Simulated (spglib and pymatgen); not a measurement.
Pr3OsO7: a form to analyse

An unreduced description of a crystal follows.

```
Pr3OsO7
1.0
   -5.53856     3.73733     7.59979
    0.00000     0.00000     7.59979
    5.53856     3.73733     0.00000
O Os Pr
14 2 6
Cartesian
  0.42747   4.73295   8.30262
  0.35602   6.87863  13.69710
  0.42747   1.97421   4.50272
  3.18921   4.73295   8.30262
 -2.34935   5.71154   7.69190
 -2.34935   5.71154  12.10251
 -2.27790   3.14130   6.09731
  3.18921   4.73295   3.89200
  1.80834   2.73797   2.29742
 -5.18254   3.56586   9.89721
 -2.27790   3.56586   9.89721
  1.80834   3.96919   6.09731
  0.42747   1.97421   7.69190
  0.42747   4.73295  11.49179
  1.80834   3.35358   7.99726
  1.80834   3.35358   4.19736
 -1.27043   1.04615   6.09731
 -3.73022   3.35358   7.99726
 -3.73022   3.35358  11.79715
 -1.27043   5.66101   9.89721
 -0.65145   4.78348   6.09731
 -0.65145   1.92368   9.89721
```

Determine the space group and list the independent atoms.

Orthorhombic, point group mmm, Pearson symbol oS44; the primitive cell holds 22 atoms. Sites, in one of the equivalent choices of origin:

Space group Cmcm (No. 63); a = 11.0771 Å, b = 7.4747 Å, c = 7.5998 Å, α = 90.00°, β = 90.00°, γ = 90.00°

```
atom  site  symmetry       x       y       z
----  ----  --------  ------  ------  ------
Pr      4a     2/m..  0.0000  0.0000  0.0000
Pr      8g       ..m  0.2221  0.3087  0.2500
Os      4b     2/m..  0.0000  0.5000  0.0000
O       4c       m2m  0.0000  0.4176  0.2500
O       8g       ..m  0.1311  0.0284  0.2500
O      16h         1  0.3753  0.1845  0.0402
```

The structure is the DFT-relaxed one (GGA, GGA+U or r2SCAN) of Materials Project entry mp-31354. Analysis: spglib and pymatgen, 0.01 Å.
